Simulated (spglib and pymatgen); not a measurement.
```
CELL_PARAMETERS angstrom
      3.83268     0.00000     0.00000
     -1.91634     3.31920     0.00000
      0.00000     0.00000    14.14807
ATOMIC_POSITIONS crystal
  Tm 0.66667 0.33333 0.40328
  Tm 0.33333 0.66667 0.59672
  Tm 0.33333 0.66667 0.90328
  Tm 0.66667 0.33333 0.09672
  Te 0.00000 0.00000 0.75000
  Te 0.00000 0.00000 0.25000
  O  0.66667 0.33333 0.55969
  O  0.33333 0.66667 0.44031
  O  0.33333 0.66667 0.05969
  O  0.66667 0.33333 0.94031
```

Q: Determine the space group and list the independent atoms.

A: Hexagonal, point group 6/mmm, Pearson symbol hP10; the primitive cell holds 10 atoms. Sites, in one of the equivalent choices of origin:

Space group P6₃/mmc (No. 194); a = b = 3.833 Å, c = 14.148 Å, α = β = 90.00°, γ = 120.00°

```json
[
 {"atom": "Tm", "site": "4f", "symmetry": "3m.", "x": "0.6667", "y": "0.3333", "z": "0.0967"},
 {"atom": "Te", "site": "2b", "symmetry": "-6m2", "x": "0.0000", "y": "0.0000", "z": "0.2500"},
 {"atom": "O", "site": "4f", "symmetry": "3m.", "x": "0.3333", "y": "0.6667", "z": "0.0597"}
]
```

The structure is the DFT-relaxed one (GGA, GGA+U or r2SCAN) of Materials Project entry mp-1101266. (spglib and pymatgen; tolerance 0.01 Å.)
